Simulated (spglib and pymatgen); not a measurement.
```
CsMgBr3
1.0
    7.64835     0.00000     0.00000
   -3.82417     6.62367     0.00000
    0.00000     0.00000     6.50989
Cs Mg Br
2 2 6
Direct
  0.66667   0.33333   0.25000
  0.33333   0.66667   0.75000
  0.00000   0.00000   0.50000
  0.00000   0.00000   0.00000
  0.67969   0.83985   0.25000
  0.32031   0.16015   0.75000
  0.83985   0.67969   0.75000
  0.16015   0.32031   0.25000
  0.16015   0.83985   0.25000
  0.83985   0.16015   0.75000
```

Task: Compute the reciprocal basis b1, b2, b3 (a_i·b_j = 2π δ_ij).

Result: rows in 1/Å:
```
0.8215  0.4743  0.0000
0.0000  0.9486  0.0000
0.0000  0.0000  0.9652
```

Zone volume 0.7521 Å⁻³.

Task: How many irreducible k-points remain of a Γ-centred 5×5×5 mesh, with time reversal?

Result: 15 of 125.

Task: Give a standard band path and its points in this reciprocal basis.

Result: This is not unique; one that fits is the path of Hinuma et al. (seekpath, lattice type hP2): Γ–M, M–K, K–Γ, Γ–A, A–L, L–H, H–A, L–M, H–K.

| point | k1 | k2 | k3 |
|---|---|---|---|
| Γ | 0.0000 | 0.0000 | 0.0000 |
| M | 0.5000 | 0.0000 | 0.0000 |
| K | 0.3333 | 0.3333 | 0.0000 |
| A | 0.0000 | 0.0000 | 0.5000 |
| L | 0.5000 | 0.0000 | 0.5000 |
| H | 0.3333 | 0.3333 | 0.5000 |

The structure is the DFT-relaxed one (GGA, GGA+U or r2SCAN) of Materials Project entry mp-29750. Worked out with spglib and pymatgen to 0.01 Å.
